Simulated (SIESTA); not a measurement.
SIESTA 5.4.2, DFT, PBE, numerical atomic orbitals DZP, PseudoDojo PBE standard norm-conserving (rewritten from UPF to PSML): ZnH2SeO5, atoms displaced (from the phase in space group 15, mp-23969) (H4O10Zn2Se2), 18 atoms. Basis and mesh were picked for this test and aren't claimed converged.

```yaml
cell: 5.42, 5.42, 7.76 Å; 106.4, 106.4, 98.6°
distance_to_the_nearest_atom: 0.94 to 2.03 Å
task: scf
k mesh: 4×4×4
PAO.BasisSize: DZP
PAO.EnergyShift: 0.01 Ry
MeshCutoff: 300 Ry
ElectronicTemperature: 300 K
MaxSCFIterations: 200
SCF.DM.Tolerance: 0.0001
Diag.ParallelOverK: true
SolutionMethod: diagon (default)
Diag.Algorithm: Divide-and-Conquer (default)
SCF.H.Tolerance: 0.001 eV (default)
k-points: 44
basis_orbitals: 224
electrons: 136
real_space_mesh: 54×54×80
```

Settings of this run: SCF.Mixer.Method = Pulay, SCF.Mixer.Weight = 0.05, SCF.Mixer.History = 6, SCF.Mix = Hamiltonian, SCF.Mixer.Restart = 0, SCF.Mixer.Variant = stable; 2 ranks.

```
iteration   FreeEng (eV)     dDmax  dHmax (eV)
---------  -------------  --------  ----------
1          -22362.791852  1.271484   62.258815
2          -22490.570540  2.359939   22.696295
3          -22501.188253  0.143138   17.007565
4          -22515.648996  0.446132    2.067275
5          -22515.598009  0.003713    2.217552
6          -22516.053677  0.083363    0.638825
7          -22516.078207  0.021845    0.352060
8          -22516.087630  0.009647    0.216652
9          -22516.092849  0.010633    0.044259
10         -22516.093151  0.001050    0.031343
11         -22516.093535  0.002481    0.011791
12         -22516.093551  0.000206    0.010982
13         -22516.093605  0.001303    0.004433
14         -22516.093606  0.000092    0.003686
15         -22516.093612  0.000383    0.002197
16         -22516.093612  0.000026    0.002134
17         -22516.093612  0.000057    0.001735
18         -22516.093612  0.000066    0.001648
19         -22516.093612  0.000073    0.001431
20         -22516.093613  0.000020    0.001204
21         -22516.093613  0.000066    0.000581
```

It converged after 21 SCF iterations.

Task: The cycle is slow. Which setting should be changed?

Result: Several could match; the one computed here: SCF.Mixer.Weight = 0.25 (11 SCF iterations) or SCF.Mixer.Weight = 0.35 (11 SCF iterations), all else kept. The other changes of this size gave: SCF.Mixer.Weight = 0.5 (12); SCF.Mixer.Weight = 0.15 (15); SCF.Mixer.Weight = 0.8 (15); SCF.Mixer.Weight = 0.02 (22); SCF.Mixer.Weight = 0.01 (34). The first change moves the result by: energy equal as printed, forces (largest component) 0.22 meV/Å, pressure under 0.001 GPa. Counts are of single runs.
